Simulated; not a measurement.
## A defect in a wire: armchair germanene nanoribbon (N = 4, F edges), Ga in place of one Ge

What does the defect do to the conductance?

Program: an electronic-structure code. Level of theory: DFT PBE, plane waves, PAW; relaxation of a wire's period, in the first sound run; inputs show where later runs differ. Results are calculated unless marked as measured.

**1. The structure**

The cell holds 12 atoms: 8 Ge and 4 F. Its edges and angles: a = 16.197 Å, b = 7.670 Å, c = 7.080 Å, α = 90.0°, β = 90.0°, γ = 90.0°. Vacuum lies along a and b. The structure's axis is c.

**2. The relaxed wire**

Band widths follow the bond lengths, so the wire is relaxed first. The atoms and the third cell vector are free; the box across stays fixed as vacuum. A Fermi-Dirac smearing is set since the result may be a metal. The pressure printed is a third of the stress's trace over the whole box, vacuum included; only the stress along the axis is relaxed.

The input, input.yaml:

```yaml
crystal:
  lattice:
    - [16.197, 0.0, 0.0]
    - [0.0, 7.67, 0.0]
    - [0.0, 0.0, 7.08]
  atoms:
    - { symbol: Ge, position: [0.310728219, 0.543676662, 0.0] }
    - { symbol: Ge, position: [0.563098405, 0.543676662, 0.0] }
    - { symbol: Ge, position: [0.310728219, 0.456323338, 0.333333333] }
    - { symbol: Ge, position: [0.563098405, 0.456323338, 0.333333333] }
    - { symbol: F, position: [0.783922318, 0.543676662, 0.375] }
    - { symbol: F, position: [0.216089399, 0.456323338, 0.458333333] }
    - { symbol: Ge, position: [0.436913312, 0.543676662, 0.5] }
    - { symbol: Ge, position: [0.689283498, 0.543676662, 0.5] }
    - { symbol: Ge, position: [0.436913312, 0.456323338, 0.833333333] }
    - { symbol: Ge, position: [0.689283498, 0.456323338, 0.833333333] }
    - { symbol: F, position: [0.216089399, 0.543676662, 0.875] }
    - { symbol: F, position: [0.783922318, 0.456323338, 0.958333333] }
kpoints:
  mp_grid: { grid: [1, 1, 12] }
scf:
  occupations: { method: fermi_dirac, width: 0.05 }
hamiltonian:
  xc: pbe
relax:
  cell: { fix: [a, b, alpha, beta, gamma] }
  max_steps: 60
```

Launch:

```sh
dft run input.yaml --threads 4 --pin off --max-ram 16384MiB --backend cpu --events-out ev --progress --plain --runs-dir out
```

Numbers of over 12 decimals in the logs are rounded to 6 here.

Log:

```text
Engine: dft, aarch64-unknown-linux-gnu
Pseudopotentials: kind: paw
Pseudopotential: Ge, paw, valence charge 14, recommended cutoff 420 eV (normal), Ge.paw
Pseudopotential: F, paw, valence charge 7, recommended cutoff 420 eV (normal), F.paw
Functional definition: PBE
  parameter kappa = 0.804
  parameter beta = 0.066725
  exchange = pbe_x(kappa = kappa, mu = beta*pi^2/3)
  correlation = pbe_c(beta = beta)
Crystal: 12 atoms, lattice volume = 879.555 Å³
Basis set: ecut = 420 eV, 17209 PW (Γ), exchange–correlation on 240×108×96 points (8 copies of the dense FFT grid, shifted against one another)
Bands: 84, of which v1, the nominal top of the filled ones, is band 70 counted from 1 (69 counted from 0)
Symmetry: 4 space group operations
Space group: P2/c (ITA 13), of the structure as read, at distance tolerance 9.6e-5 Å
k-points: 7 of 12
Non-local potential: Ge, projectors of the file, l = 0: 2, l = 1: 2, l = 2: 3, l = 3: 1
Non-local potential: F, projectors of the file, l = 0: 2, l = 1: 2, l = 2: 1
PAW form: soft (Blöchl's): semilocal exchange-correlation on the pseudo side does not see the compensation charge
PAW one-centre angular grid: Ge, 590 points (default); XC on 64 Gauss nodes
PAW one-centre angular grid: F, 110 points (default); XC on 64 Gauss nodes
Initial density: superposition of atomic densities (neutral atoms: chi_scale 0, normalization atom), corrected by the library's trained network
Initial wavefunctions: pseudopotential atomic-orbital guess
Functional: x = pbe(κ = 0.804, μ = 0.219515), c = pbe(β = 0.066725)
SCF iter   1: F=—  HF=-37588.415366 eV  |F-HF|=—  |Δ(HF+E_count)|=         —  Δρ=2.71e-3  dr2=1.08e-1  ethr=1.77e-3  ⟨swp⟩=6.9  Hψ=2257  notcnv=0  defer=4
preconditioner: auto → Resta (q_TF=auto, 2.008 Å⁻¹)  ε∞=2.3  [insulator: Δε(μ)=0.478 eV  Ē_g=7.885 eV  σ=0.050 eV  W_gap=0.98  n_scr=126 (ndim 8)  ℏωp=9.0 eV  f_vac=0.650  D(μ)=0.12/eV (n_scr^D=0)  ε∞_Penn≈2.3  vacuum switching on, ρ_ref=4.5e-3 e/Å³]
SCF iter   2: F=—  HF=-37588.400005 eV  |F-HF|=—  |Δ(HF+E_count)|=   1.54e-2  Δρ=1.26e-3  dr2=2.01e-2  ethr=7.71e-5  ⟨swp⟩=3.6  Hψ=1132  notcnv=0  defer=36
SCF iter   3: F=—  HF=-37588.403470 eV  |F-HF|=—  |Δ(HF+E_count)|=   3.46e-3  Δρ=8.05e-4  dr2=1.18e-2  ethr=1.43e-5  ⟨swp⟩=2.1  Hψ=775  notcnv=0  defer=36
SCF iter   4: F=—  HF=-37588.403229 eV  |F-HF|=—  |Δ(HF+E_count)|=   2.41e-4  Δρ=2.38e-4  dr2=4.98e-4  ethr=8.43e-6  ⟨swp⟩=2.0  Hψ=699  notcnv=0  defer=36
SCF iter   5: F=—  HF=-37588.403830 eV  |F-HF|=—  |Δ(HF+E_count)|=   6.01e-4  Δρ=1.52e-4  dr2=1.65e-4  ethr=3.56e-7  ⟨swp⟩=2.0  Hψ=763  notcnv=0  defer=36
SCF iter   6: F=—  HF=-37588.403812 eV  |F-HF|=—  |Δ(HF+E_count)|=   1.82e-5  Δρ=3.19e-5  dr2=8.09e-6  ethr=1.18e-7  ⟨swp⟩=2.0  Hψ=762  notcnv=0  defer=36
SCF iter   7: F=—  HF=-37588.403929 eV  |F-HF|=—  |Δ(HF+E_count)|=   1.17e-4  Δρ=8.86e-6  dr2=6.95e-7  ethr=5.78e-9  ⟨swp⟩=3.0  Hψ=1076  notcnv=0  defer=36
SCF iter   8: F=-37588.403931 eV  HF=-37588.403931 eV  |F-HF|=2.92e-7  |Δ(HF+E_count)|=   1.81e-6  Δρ=2.63e-6  dr2=5.58e-8  ethr=7.14e-11  ⟨swp⟩=5.0  Hψ=2061  notcnv=0
SCF 1 converged in 8 iterations: F = -37588.403931 eV  dr2 = 5.58e-8
  greatest PAW one-centre occupation: 0.999 electrons in one spin orbital (limit 2), on the Ge atom at site 9 (counted from 0), in its partial waves of l = 2
relax step   1: F+E_penalty+E_count = -37588.40393083 eV  Δ(F+E_penalty+E_count) = +0.000e0 eV  max|allowed force component| = 1.089e0 eV/Å  Δτ_max = 0.0000 Å  P = -0.090 GPa  Ω = 879.555 Å³  fix = [a, b, alpha, beta, gamma]  reactions: a -0.718, b +0.538 GPa; alpha -0.123 GPa/rad  (8 SCF iters, dr2 threshold 1.00e-7 eV, accepted)
Crystal: 12 atoms, lattice volume = 875.175 Å³
Basis set: ecut = 420 eV, 17097 PW (Γ), exchange–correlation on 240×108×96 points (8 copies of the dense FFT grid, shifted against one another)
Initial density: handed on by an earlier stage of this run
Initial wavefunctions: those handed on with the density
iter 1 solved again at ethr=2.98e-4 eV; its pass at ethr=3.10e-3 eV (dr2=4.17e-1 eV) is discarded
SCF iter   1: F=—  HF=-37589.092565 eV  |F-HF|=—  |Δ(HF+E_count)|=         —  Δρ=8.73e-3  dr2=4.30e-1  ethr=2.98e-4  ⟨swp⟩=2.7  Hψ=2663  notcnv=0
preconditioner: auto → Resta (q_TF=auto, 2.010 Å⁻¹)  ε∞=1.5  [insulator: Δε(μ)=0.823 eV  Ē_g=20.149 eV  σ=0.050 eV  W_gap=1.00  n_scr=130 (ndim 8)  ℏωp=14.9 eV  f_vac=0.646  D(μ)=0.00/eV (n_scr^D=0)  ε∞_Penn≈1.5  vacuum switching on, ρ_ref=2.9e-2 e/Å³]
SCF iter   2: F=—  HF=-37589.012152 eV  |F-HF|=—  |Δ(HF+E_count)|=   8.04e-2  Δρ=5.13e-3  dr2=1.37e-1  ethr=2.98e-4  ⟨swp⟩=3.6  Hψ=953  notcnv=0
SCF iter   3: F=—  HF=-37589.010219 eV  |F-HF|=—  |Δ(HF+E_count)|=   1.93e-3  Δρ=3.24e-3  dr2=9.47e-2  ethr=9.76e-5  ⟨swp⟩=3.0  Hψ=999  notcnv=0  defer=36
SCF iter   4: F=—  HF=-37588.995015 eV  |F-HF|=—  |Δ(HF+E_count)|=   1.52e-2  Δρ=6.46e-4  dr2=8.13e-3  ethr=6.76e-5  ⟨swp⟩=3.0  Hψ=769  notcnv=0  defer=36
SCF iter   5: F=—  HF=-37588.994015 eV  |F-HF|=—  |Δ(HF+E_count)|=   1.00e-3  Δρ=3.24e-4  dr2=4.68e-4  ethr=5.80e-6  ⟨swp⟩=1.4  Hψ=684  notcnv=0  defer=36
SCF iter   6: F=—  HF=-37588.994228 eV  |F-HF|=—  |Δ(HF+E_count)|=   2.13e-4  Δρ=6.35e-5  dr2=2.08e-5  ethr=3.34e-7  ⟨swp⟩=2.0  Hψ=725  notcnv=0  defer=36
SCF iter   7: F=—  HF=-37588.994245 eV  |F-HF|=—  |Δ(HF+E_count)|=   1.72e-5  Δρ=1.97e-5  dr2=1.92e-6  ethr=1.49e-8  ⟨swp⟩=2.0  Hψ=902  notcnv=0  defer=36
SCF iter   8: F=-37588.994244 eV  HF=-37588.994244 eV  |F-HF|=1.26e-7  |Δ(HF+E_count)|=   1.68e-6  Δρ=5.84e-6  dr2=1.82e-7  ethr=8.57e-10  ⟨swp⟩=4.0  Hψ=1871  notcnv=0
SCF 2 converged in 8 iterations: F = -37588.994244 eV  dr2 = 1.82e-7
  greatest PAW one-centre occupation: 0.999 electrons in one spin orbital (limit 2), on the Ge atom at site 7 (counted from 0), in its partial waves of l = 2
relax step   2: F+E_penalty+E_count = -37588.99424364 eV  Δ(F+E_penalty+E_count) = -5.903e-1 eV  max|allowed force component| = 5.226e-1 eV/Å  Δτ_max = 0.1948 Å  P = -0.333 GPa  Ω = 875.175 Å³  energy of the carried Pulay correction = +1.714e-3 eV  fix = [a, b, alpha, beta, gamma]  reactions: a -1.028, b +0.169 GPa; alpha -0.007 GPa/rad  (8 SCF iters, dr2 threshold 1.20e-6 eV, accepted)
Crystal: 12 atoms, lattice volume = 878.217 Å³
Basis set: ecut = 420 eV, 17153 PW (Γ), exchange–correlation on 240×108×96 points (8 copies of the dense FFT grid, shifted against one another)
iter 1 solved again at ethr=6.92e-5 eV; its pass at ethr=3.10e-3 eV (dr2=9.69e-2 eV) is discarded
SCF iter   1: F=—  HF=-37589.068013 eV  |F-HF|=—  |Δ(HF+E_count)|=         —  Δρ=5.94e-3  dr2=9.80e-2  ethr=6.92e-5  ⟨swp⟩=2.4  Hψ=2303  notcnv=0
[...]
relax step   6: F+E_penalty+E_count = -37589.08202574 eV  Δ(F+E_penalty+E_count) = -5.247e-3 eV  max|allowed force component| = 3.595e-2 eV/Å  Δτ_max = 0.0689 Å  P = +0.112 GPa  Ω = 885.425 Å³  energy of the carried Pulay correction = -2.284e-3 eV  fix = [a, b, alpha, beta, gamma]  reactions: a +0.076, b +0.214 GPa; alpha -0.011 GPa/rad  (7 SCF iters, dr2 threshold 1.81e-7 eV, accepted)
relax step   7: F+E_penalty+E_count = -37589.08545418 eV  Δ(F+E_penalty+E_count) = -3.428e-3 eV  max|allowed force component| = 6.767e-2 eV/Å  Δτ_max = 0.0910 Å  P = +0.057 GPa  Ω = 888.116 Å³  energy of the carried Pulay correction = -3.325e-3 eV  fix = [a, b, alpha, beta, gamma]  reactions: a -0.010, b +0.221 GPa; alpha -0.009 GPa/rad  (8 SCF iters, dr2 threshold 8.08e-8 eV, accepted)
relax step   8: F+E_penalty+E_count = -37589.08789188 eV  Δ(F+E_penalty+E_count) = -2.438e-3 eV  max|allowed force component| = 6.242e-2 eV/Å  Δτ_max = 0.0390 Å  P = +0.062 GPa  Ω = 885.817 Å³  energy of the carried Pulay correction = -2.436e-3 eV  fix = [a, b, alpha, beta, gamma]  reactions: a -0.033, b +0.248 GPa; alpha -0.013 GPa/rad  (7 SCF iters, dr2 threshold 2.86e-7 eV, accepted)
relax step   9: F+E_penalty+E_count = -37589.09091812 eV  Δ(F+E_penalty+E_count) = -3.026e-3 eV  max|allowed force component| = 2.587e-2 eV/Å  Δτ_max = 0.0202 Å  P = +0.100 GPa  Ω = 883.089 Å³  energy of the carried Pulay correction = -1.377e-3 eV  fix = [a, b, alpha, beta, gamma]  reactions: a +0.027, b +0.227 GPa; alpha -0.014 GPa/rad  (6 SCF iters, dr2 threshold 2.44e-7 eV, accepted)
relax step  10: F+E_penalty+E_count = -37589.09140362 eV  Δ(F+E_penalty+E_count) = -4.855e-4 eV  max|allowed force component| = 3.309e-2 eV/Å  Δτ_max = 0.0261 Å  P = +0.094 GPa  Ω = 883.137 Å³  energy of the carried Pulay correction = -1.395e-3 eV  fix = [a, b, alpha, beta, gamma]  reactions: a +0.034, b +0.242 GPa; alpha -0.020 GPa/rad  (7 SCF iters, dr2 threshold 4.18e-8 eV, accepted)
relax step  11: F+E_penalty+E_count = -37589.09158280 eV  Δ(F+E_penalty+E_count) = -1.792e-4 eV  max|allowed force component| = 1.955e-2 eV/Å  Δτ_max = 0.0302 Å  P = +0.066 GPa  Ω = 883.622 Å³  energy of the carried Pulay correction = -1.584e-3 eV  fix = [a, b, alpha, beta, gamma]  reactions: a -0.009, b +0.235 GPa; alpha -0.011 GPa/rad  (7 SCF iters, dr2 threshold 6.84e-8 eV, accepted)
relax step  12: F+E_penalty+E_count = -37589.09193111 eV  Δ(F+E_penalty+E_count) = -3.483e-4 eV  max|allowed force component| = 6.138e-3 eV/Å  Δτ_max = 0.0086 Å  P = +0.079 GPa  Ω = 883.132 Å³  energy of the carried Pulay correction = -1.394e-3 eV  fix = [a, b, alpha, beta, gamma]  reactions: a +0.001, b +0.238 GPa; alpha -0.013 GPa/rad  (7 SCF iters, dr2 threshold 2.39e-8 eV, accepted)
Initial wavefunctions: pseudopotential atomic-orbital guess (no wavefunctions were taken with the density)
iter 1 solved again at ethr=9.04e-8 eV; its pass at ethr=3.10e-3 eV (dr2=1.26e-4 eV) is discarded
SCF iter   1: F=—  HF=-37589.077196 eV  |F-HF|=—  |Δ(HF+E_count)|=         —  Δρ=1.49e-4  dr2=4.88e-6  ethr=9.04e-8  ⟨swp⟩=4.0  Hψ=4155  notcnv=0
SCF iter   2: F=—  HF=-37589.087908 eV  |F-HF|=—  |Δ(HF+E_count)|=   1.07e-2  Δρ=7.50e-5  dr2=1.78e-6  ethr=3.49e-9  ⟨swp⟩=3.0  Hψ=894  notcnv=0
SCF iter   3: F=—  HF=-37589.092207 eV  |F-HF|=—  |Δ(HF+E_count)|=   4.30e-3  Δρ=3.07e-5  dr2=1.09e-6  ethr=1.27e-9  ⟨swp⟩=2.1  Hψ=801  notcnv=0
SCF iter   4: F=—  HF=-37589.093377 eV  |F-HF|=—  |Δ(HF+E_count)|=   1.17e-3  Δρ=4.18e-6  dr2=1.39e-7  ethr=7.76e-10  ⟨swp⟩=2.1  Hψ=773  notcnv=0
SCF iter   5: F=—  HF=-37589.093414 eV  |F-HF|=—  |Δ(HF+E_count)|=   3.78e-5  Δρ=1.39e-6  dr2=1.72e-8  ethr=9.94e-11  ⟨swp⟩=2.0  Hψ=747  notcnv=0
SCF iter   6: F=—  HF=-37589.093421 eV  |F-HF|=—  |Δ(HF+E_count)|=   6.44e-6  Δρ=4.48e-7  dr2=1.03e-9  ethr=1.23e-11  ⟨swp⟩=2.0  Hψ=772  notcnv=0
SCF iter   7: F=-37589.093422 eV  HF=-37589.093422 eV  |F-HF|=5.89e-8  |Δ(HF+E_count)|=   7.61e-7  Δρ=1.11e-7  dr2=1.10e-10  ethr=1.00e-12  ⟨swp⟩=3.0  Hψ=2517  notcnv=0
SCF 13 converged in 7 iterations: F = -37589.093422 eV  dr2 = 1.10e-10
relax step  13: F+E_penalty+E_count = -37589.09342164 eV  Δ(F+E_penalty+E_count) = -1.491e-3 eV  max|allowed force component| = 6.134e-3 eV/Å  Δτ_max = 0.0000 Å  P = +0.082 GPa  Ω = 883.132 Å³  fix = [a, b, alpha, beta, gamma]  reactions: a -0.004, b +0.245 GPa; alpha -0.012 GPa/rad  stress off target by 4.14e-3 GPa on what of the cell is left free  SCF on the basis re-selected at this cell (its energy is not comparable with the rows above)  (7 SCF iters)
basis re-selected at this cell: Δ(F+E_penalty+E_count) = -1.491e-3 eV, ΔP = +0.003 GPa vs the last step (what re-selecting the basis moved, of the pressure what is left beyond the Pulay correction that the steps carried, after the strain that the cell walked since its last selection, with what the two solves' SCF thresholds leave and, on support functions, any second-order correction that the steps lacked; it is no m [...]
SCF converged after 7 iterations
Free energy (F): -37589.093422 eV
Harris-Foulkes:  -37589.093422 eV  (|F-HF|=5.89e-8)
Internal energy: -37589.093344 eV  (E = F + TS)
E sigma→0 (E₀):  -37589.093383 eV
Entropy (-TS):   -0.000078 eV (-0.006 meV/atom)
Fermi energy:    -2.188968 eV
--- Per-component energies (eV) ---
  E_band       = -2706.381934
  E_kinetic    = 1698.465686
  E_local      = -51133.701212  (includes V_loc(G=0)·N_el)
  E_nonlocal   = 3629.702457
  E_hartree    = 23375.046406
  E_xc         = -913.206207
  E_vxc        = -910.617918  (∫ρ·V_xc dr)
  E_paw        = -16946.088951  (= ΣΔE_a)
  E_vpaw       = -2740.335777  (= ΣTr[D̂ρ^β])
  E_aug_tail   = 0.010596  (compensation charges beyond the density's cutoff)
  E_ewald      = 2700.677881
  E_smearing   = -0.000078  (= −TS)
  E_closure    = 0.000000  (closes the sum)
  Σ components = -37589.093422   (vs F -37589.093422, Δ=0.00e0)
--- Forces (eV/Å), atoms counted from 1 ---
  atom   1  Ge    -0.00063583    -0.00249579     0.00613379
  atom   2  Ge     0.00072277     0.00192387     0.00048353
  atom   3  Ge    -0.00063583     0.00249579    -0.00613379
  atom   4  Ge     0.00072277    -0.00192387    -0.00048353
  atom   5  F     -0.00223898     0.00014286    -0.00203863
  atom   6  F      0.00223898    -0.00014286     0.00203863
  atom   7  Ge    -0.00072277     0.00192387     0.00048353
  atom   8  Ge     0.00063583    -0.00249579     0.00613379
  atom   9  Ge    -0.00072277    -0.00192387    -0.00048353
  atom  10  Ge     0.00063583     0.00249579    -0.00613379
  atom  11  F      0.00223898     0.00014286    -0.00203863
  atom  12  F     -0.00223898    -0.00014286     0.00203863
  max |Σ_I F_I| component: 2.71e-20 eV/Å
--- Stress (GPa, compression-positive) ---
       -0.004058       0.000000       0.000000
        0.000000       0.244691       0.012420
        0.000000       0.012420       0.004140
  P = ⅓ Tr σ = 0.0816 GPa (0.816 kbar)
--- Relaxed structure (12 steps of the walk, 11 accepted, 1 SCFs on fresh bases) ---
  F+E_penalty+E_count = -37589.09342164 eV   max|allowed force component| = 6.134e-3 eV/Å   (the final SCF, on the basis selected at the relaxed cell)
  cell:  # Å, volume = 883.1324 Å³
    - [16.197, 0.0, 0.0]
    - [0.0, 7.67, 0]
    - [0.0, 0, 7.108793]
  atoms:
    - { symbol: Ge, position: [0.320635, 0.580277, 0.014153] }
    - { symbol: Ge, position: [0.562154, 0.541929, 0.000556245] }
    - { symbol: Ge, position: [0.320635, 0.419723, 0.319180] }
    - { symbol: Ge, position: [0.562154, 0.458071, 0.332777] }
    - { symbol: F, position: [0.771757, 0.560204, 0.383162] }
    - { symbol: F, position: [0.228254, 0.439796, 0.450172] }
    - { symbol: Ge, position: [0.437858, 0.541929, 0.500556] }
    - { symbol: Ge, position: [0.679377, 0.580277, 0.514153] }
    - { symbol: Ge, position: [0.437858, 0.458071, 0.832777] }
    - { symbol: Ge, position: [0.679377, 0.419723, 0.819180] }
    - { symbol: F, position: [0.228254, 0.560204, 0.883162] }
    - { symbol: F, position: [0.771757, 0.439796, 0.950172] }
```

It took 95 s on 4 threads of Arm Neoverse V1, shared host; peak memory 1.9 GiB.

Relaxation path:

| step | energy less that of the first step (eV) | largest force component (eV/Å) | pressure (GPa) | volume (Å³) |
| --- | --- | --- | --- | --- |
| 1 | 0.0000 | 1.0890 | -0.09 | 879.56 |
| 2 | -0.5903 | 0.5226 | -0.33 | 875.17 |
| 3 | -0.6453 | 0.1320 | -0.05 | 878.22 |
| 4 | -0.5918 | 0.2617 | 0.29 | 886.61 |
| 5 | -0.6728 | 0.0538 | 0.15 | 882.86 |
| 6 | -0.6781 | 0.0359 | 0.11 | 885.43 |
| 7 | -0.6815 | 0.0677 | 0.06 | 888.12 |
| 8 | -0.6840 | 0.0624 | 0.06 | 885.82 |
| 9 | -0.6870 | 0.0259 | 0.10 | 883.09 |
| 10 | -0.6875 | 0.0331 | 0.09 | 883.14 |
| 11 | -0.6877 | 0.0196 | 0.07 | 883.62 |
| 12 | -0.6880 | 0.0061 | 0.08 | 883.13 |
| 13* | -0.6895 | 0.0061 | 0.08 | 883.13 |

Relaxation steps marked * repeat the geometry before them on a plane-wave basis chosen anew for their cell, so energy and pressure can jump there. Relaxation step 4 was tried and not accepted.

Forces are held to the 4 operations that the run works with; a distortion that breaks them can't arise in this run.

| cell as run | before | after | change |
| --- | --- | --- | --- |
| c (Å) | 7.080 | 7.109 | +0.4 % |

The atoms that moved most (Å, along periodic axes as changes of fractional coordinates times the final cell, across vacuum about the mean position):

| atom | dx | dy | dz | length |
| --- | --- | --- | --- | --- |
| Ge10 | -0.160 | -0.281 | -0.101 | 0.339 |
| Ge8 | -0.160 | 0.281 | 0.101 | 0.339 |
| Ge3 | 0.160 | -0.281 | -0.101 | 0.339 |
| Ge1 | 0.160 | 0.281 | 0.101 | 0.339 |
| F6 | 0.197 | -0.127 | -0.058 | 0.241 |
| F11 | 0.197 | 0.127 | 0.058 | 0.241 |
| F5 | -0.197 | 0.127 | 0.058 | 0.241 |
| F12 | -0.197 | -0.127 | -0.058 | 0.241 |

This step gave:

```yaml
cell_length_along_the_wire: 7.109 Å
```

The cell's length comes to 7.109 Å with spin left out.

(Part 1 of 4 ends here.)

[Logs are printed without paths, hosts, clocks, repeated set-up lines and the standing remarks that a program may print on its own settings, such as how far it seeks lower states.]

[Hosts, paths, dates, database ids (printed as entryN), source tags and the programs' standing remarks are cut or masked in the printed files.]
